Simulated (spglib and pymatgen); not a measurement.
Simulated powder pattern, Cu Kα1, λ = 1.54056 Å (kinematic, ideal powder, no thermal factors, no anomalous dispersion; the 14 strongest lines at most, above 1 %, up to 2θ = 90°):

| 2θ (°) | I/Imax (%) |
|---|---|
| 13.68 | 61 |
| 27.56 | 30 |
| 29.02 | 78 |
| 30.33 | 31 |
| 36.25 | 80 |
| 41.86 | 25 |
| 43.66 | 100 |
| 45.23 | 53 |
| 50.33 | 33 |
| 58.48 | 18 |
| 69.19 | 14 |
| 70.58 | 23 |
| 72.66 | 21 |
| 79.33 | 20 |

Question: Pick the candidate that matches the pattern.
(A) Ta2MnV3, R-3m, hexagonal axes (No. 166), a = b = 5.0224 Å, c = 11.9115 Å, α = β = 90.00°, γ = 120.00°
(B) Ta3Mn8Al, P3m1 (No. 156), a = b = 4.8638 Å, c = 7.8087 Å, α = β = 90.00°, γ = 120.00°
(C) Ta(MnB2)2, Immm (No. 71), a = 3.0238 Å, b = 3.1650 Å, c = 12.9369 Å, α = β = γ = 90.00°
(D) TaMnP, Pnma (No. 62), a = 6.1924 Å, b = 3.4899 Å, c = 7.3721 Å, α = β = γ = 90.00°

Answer: C, Ta(MnB2)2, Immm (No. 71), a = 3.0238 Å, b = 3.1650 Å, c = 12.9369 Å, α = β = γ = 90.00°

Other candidates: Ta2MnV3, DFT-relaxed, Materials Project mp-1217985; Ta3Mn8Al, DFT-relaxed, Materials Project mp-1218087; TaMnP, DFT-relaxed, Materials Project mp-21066.

Coordinates from mp-1077930 of the Materials Project (computed, not measured). Worked out with spglib and pymatgen to 0.01 Å.
